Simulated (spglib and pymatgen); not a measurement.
## Sm3TaO7 structure problem

This cell was written in a non-standard basis with a shifted origin.

```yaml
crystal:
  lattice:
    - [0.00000, -10.72098, 0.00000]
    - [7.65448, 0.00000, 7.57932]
    - [3.82724, -5.36049, 7.57932]
  atoms:
    - { symbol: O, position: [0.12473, 0.88845, 0.79316] }
    - { symbol: O, position: [0.95453, 0.97105, 0.62796] }
    - { symbol: O, position: [0.01753, 0.67965, 0.50196] }
    - { symbol: O, position: [0.75923, 0.14935, 0.51416] }
    - { symbol: O, position: [0.74173, 0.82535, 0.56496] }
    - { symbol: O, position: [0.98313, 0.32535, 0.56496] }
    - { symbol: O, position: [0.47483, 0.82535, 0.56496] }
    - { symbol: O, position: [0.41923, 0.45495, 0.70856] }
    - { symbol: O, position: [0.55033, 0.32535, 0.56496] }
    - { symbol: O, position: [0.70843, 0.50135, 0.61576] }
    - { symbol: O, position: [0.17453, 0.82535, 0.56496] }
    - { symbol: O, position: [0.25003, 0.32535, 0.56496] }
    - { symbol: O, position: [0.35293, 0.76225, 0.33676] }
    - { symbol: O, position: [0.56283, 0.19575, 0.42136] }
    - { symbol: Sm, position: [0.13933, 0.85115, 0.04776] }
    - { symbol: Sm, position: [0.83083, 0.01215, 0.12816] }
    - { symbol: Sm, position: [0.56833, 0.28235, 0.11656] }
    - { symbol: Sm, position: [0.11993, 0.36835, 0.01336] }
    - { symbol: Sm, position: [0.39403, 0.63855, 0.00176] }
    - { symbol: Sm, position: [0.62213, 0.79955, 0.08216] }
    - { symbol: Ta, position: [0.86383, 0.57815, 0.06216] }
    - { symbol: Ta, position: [0.36103, 0.07255, 0.06776] }
```

### Question
Find the space group, the conventional cell and the occupied Wyckoff positions.

### Answer
Orthorhombic, point group 222, Pearson symbol oS44; the primitive cell holds 22 atoms. Sites, in one of the equivalent choices of origin:

Space group C222₁ (No. 20); a = 7.6545 Å, b = 10.7210 Å, c = 7.5793 Å, α = 90.00°, β = 90.00°, γ = 90.00°

| atom | site | symmetry | x | y | z |
|---|---|---|---|---|---|
| Sm | 8c | 1 | 0.2672 | 0.2683 | 0.2414 |
| Sm | 4a | 2.. | 0.4684 | 0.0000 | 0.0000 |
| Ta | 4a | 2.. | 0.9986 | 0.0000 | 0.0000 |
| O | 4b | .2. | 0.0000 | 0.0621 | 0.7500 |
| O | 4b | .2. | 0.0000 | 0.6376 | 0.2500 |
| O | 8c | 1 | 0.1772 | 0.1264 | 0.4587 |
| O | 4b | .2. | 0.0000 | 0.3707 | 0.2500 |
| O | 8c | 1 | 0.2014 | 0.1214 | 0.0232 |

Structure: Materials Project mp-752686, relaxed with DFT. (spglib and pymatgen; tolerance 0.01 Å.)
